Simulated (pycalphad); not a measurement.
Freezing of Zn-Cr alloys with rising Cr

CALPHAD calculation (pycalphad, COST 507 light-alloy database (1999)), 1 atm. The database dates from 1999; later assessments differ in places, in temperatures and in the compounds included. Amounts are mole fractions of atoms.

Scheil-Gulliver runs (no diffusion in the solid, steps of 2 K) beside full equilibrium.

| alloy | liquidus (K) | Scheil, half solid (K) | Scheil, 80 % solid (K) | Scheil, invariant end (K) | liquid left at that end | equilibrium solidus (K) |
|---|---|---|---|---|---|---|
| Zn-0.34Cr (at.%) | [?] | at the invariant end | at the invariant end | 693 | [?] | 693 |
| Zn-1.03Cr (at.%) | 887 | at the invariant end | at the invariant end | 693 | 0.94 | 693 |
| Zn-1.37Cr (at.%) | 929 | at the invariant end | at the invariant end | 693 | 0.94 | 693 |
| Zn-2.05Cr (at.%) | 993 | at the invariant end | at the invariant end | 693 | 0.93 | 693 |
| Zn-2.74Cr (at.%) | 1044 | at the invariant end | at the invariant end | 693 | 0.92 | 693 |
| Zn-4.11Cr (at.%) | 1122 | at the invariant end | at the invariant end | 693 | 0.91 | 693 |

Problem. Some entries are withheld; supply them.

Solution. 
- Zn-0.34Cr (at.%), liquidus (K): 759
- Zn-0.34Cr (at.%), liquid left at that end: 0.95
